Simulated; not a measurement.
Breaking a bond: HBr, singlet.

RHF/def2-SVP; RMP2 = unnamed code with MP2 on RHF/def2-SVP, cores with 3d frozen; UHF/def2-SVP; UCCSD = CCSD on UHF/def2-SVP, cores with 3d frozen; UCCSD(T) = CCSD(T) on UHF/def2-SVP, cores with 3d frozen; CASSCF(8,5)/def2-SVP; MRCISD+Q = FIC MRCISD+Q on CASSCF(8,5)/def2-SVP, cores with 3d frozen; NEVPT2 = SC NEVPT2 on CASSCF(8,5)/def2-SVP, cores with 3d frozen; NEVPT4(SD) = FIC NEVPT4(SD) on CASSCF(8,5)/def2-SVP, cores with 3d frozen run with an electronic-structure code; RKS-PBE = restricted PBE/def2-SVP; UKS-PBE = unrestricted PBE/def2-SVP; RKS-PBE0 = restricted PBE0/def2-SVP; UKS-PBE0 = unrestricted PBE0/def2-SVP run with an electronic-structure code; FCI = full CI/def2-SVP, cores with 3d frozen.

All curves are set to zero at 1.42 Å and compared with full CI in the same basis at 1.42, 1.44, 1.48, 1.57, 1.67, 1.75, 1.90, 2.12, 2.37, 2.56, 2.84, 3.16, 3.48, 3.84, 4.30, 4.98, 5.68 Å.

Order the methods by the spread of their error (largest minus smallest) over these points.

NEVPT4(SD) has the smallest spread and RHF the largest. In order (mEh): NEVPT4(SD) 0.29, MRCISD+Q 0.40, NEVPT2 1.02, UCCSD(T) 5.60, UCCSD 8.56, UKS-PBE0 10.79, UKS-PBE 12.50, CASSCF(8,5) 13.93, UHF 45.70, RKS-PBE 66.42, RMP2 80.09, RKS-PBE0 97.34, RHF 176.18.

Errors against full CI at some of the points (mEh):

```csv
method,1.75 Å,2.12 Å,2.84 Å,3.48 Å,5.68 Å
NEVPT4(SD),-0.1,-0.1,-0.2,-0.3,-0.3
MRCISD+Q,0.0,-0.1,-0.3,-0.4,-0.4
NEVPT2,-0.7,-1.0,-0.9,-0.9,-1.0
UCCSD(T),0.2,1.8,4.6,0.8,-0.2
UCCSD,0.8,4.5,4.2,-0.5,-1.5
UKS-PBE0,0.3,6.7,7.3,5.8,5.9
UKS-PBE,-4.0,-2.8,5.3,6.4,8.0
"CASSCF(8,5)",-4.3,-8.5,-12.8,-13.7,-13.9
UHF,6.3,3.4,-27.6,-34.4,-35.7
RKS-PBE,-4.0,-2.8,19.6,41.6,61.9
RMP2,3.4,11.5,37.8,49.5,-30.6
RKS-PBE0,0.3,6.7,38.2,66.6,97.1
RHF,6.3,20.8,70.5,115.1,176.2
```

The restricted form behind RHF, RMP2, RKS-PBE, RKS-PBE0 keeps the bonding electrons paired and can't separate into open-shell fragments. The T1 diagnostic of CCSD on the restricted reference of RMP2 exceeds 0.045 at 3.48 to 5.68 Å. The unrestricted determinant behind UHF, UCCSD, UCCSD(T) is spin-contaminated at 1.90 to 5.68 Å (<S²> up to 1.0, against 0.00 for a pure singlet). The unrestricted determinant behind UKS-PBE, UKS-PBE0 is spin-contaminated at 2.37 to 5.68 Å (<S²> up to 1.0, against 0.00 for a pure singlet).
